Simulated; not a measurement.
DFT, PBE, plane waves, the program's default PAW files: W(110) slab of 4 layers, 1x1, N adatom, atoms displaced (W4N), unrelaxed, 5 atoms. Basis and mesh were picked for this test and aren't claimed converged.

```yaml
cell: 3.17, 2.74, 18.31 Å; 90, 90, 54.7°
distance_to_the_nearest_atom: 2.04 to 2.66 Å
task: single point
k mesh: 10×10×1
hamiltonian.xc: pbe
kind_of_files: paw
scf.occupations.method: fermi_dirac
scf.occupations.width: 0.1 eV
scf.initial_density.chi_scale: 0.1
output.forces: true
binding of workers (--pin): off
k-point pools (--kpoint-pools): 1
memory maximum (--max-ram): 8GiB
accuracy: medium (default)
basis.precision: auto (default)
basis.xc_grid: 2 (default)
scf.eigensolver.kind: auto (default)
scf.convergence.dr2_threshold: 1e-07 (default)
scf.lower_state_search: light (default)
k-points after symmetry: 52
bands_at_the_start: 37
electrons: 61
plane waves at Γ: 2595
cutoff (eV): 420
FFT grid: 24×20×125
symmetry_operations: 1
```

Settings of this run: scf.mixing.algorithm = broyden, scf.mixing.preconditioner = auto, scf.mixing.beta = 0.1, scf.algorithm = auto; 4 threads.

| iteration | dr2 (eV) | Hψ |
|---|---|---|
| 1 | 1.98e3 | 11112 |
| 2 | 3.06e2 | 5536 |
| 3 | 1.28e2 | 4480 |
| 4 | 2.79e2 | 3528 |
| 5 | 8.94e1 | 7232 |
| 6 | 7.88e1 | 2456 |
| 7 | 5.05e0 | 4923 |
| 8 | 5.24e0 | 2432 |
| 9 | 5.16e0 | 2086 |
| 10 | 5.01e1 | 4860 |
| 11 | 2.64e1 | 3479 |
| 12 | 5.55e0 | 4004 |
| 13 | 3.08e1 | 3620 |
| 14 | 1.63e0 | 3688 |
| 15 | 3.20e-1 | 2188 |
| 16 | 2.35e0 | 3607 |
| 17 | 1.36e0 | 2293 |
| 18 | 2.66e-2 | 2045 |
| 19 | 1.56e-2 | 2674 |
| 20 | 2.79e-2 | 2179 |
| 21 | 7.13e-2 | 2851 |
| 22 | 4.85e-2 | 2120 |
| 23 | 9.55e-3 | 2423 |
| 24 | 1.30e-2 | 2864 |
| 25 | 3.07e-4 | 2252 |
| 26 | 2.79e-4 | 3029 |
| 27 | 5.44e-5 | 2073 |
| 28 | 3.12e-5 | 2570 |
| 29 | 2.03e-5 | 2126 |
| 30 | 9.13e-6 | 2683 |
| 31 | 4.59e-6 | 2454 |
| 32 | 1.85e-6 | 2788 |
| 33 | 3.01e-7 | 3716 |
| 34 | 2.10e-7 | 2229 |
| 35 | 1.04e-7 | 2564 |
| 36 | 6.51e-8 | 6639 |

It converged after 36 SCF iterations (all cycles of the run, searches included).

Task: The cycle is slow. Which setting should be changed?

Result: This is not unique; one that fits is scf.mixing.beta = 0.3 (17 SCF iterations (all cycles of the run, searches included)) or scf.mixing.beta = 0.7 (17 SCF iterations (all cycles of the run, searches included)) or scf.mixing.beta = not set (18 SCF iterations (all cycles of the run, searches included)) or scf.mixing.beta = 1 (18 SCF iterations (all cycles of the run, searches included)), all else kept. With more settings changed, the fewest of all runs of this system: scf.mixing.algorithm = auto (default), scf.mixing.beta = not set, scf.algorithm = direct_min (13). The first change moves the result by: energy under 0.001 meV/atom, forces (largest component) 0.089 meV/Å. Counts are of single runs.

Keys are those of the program.
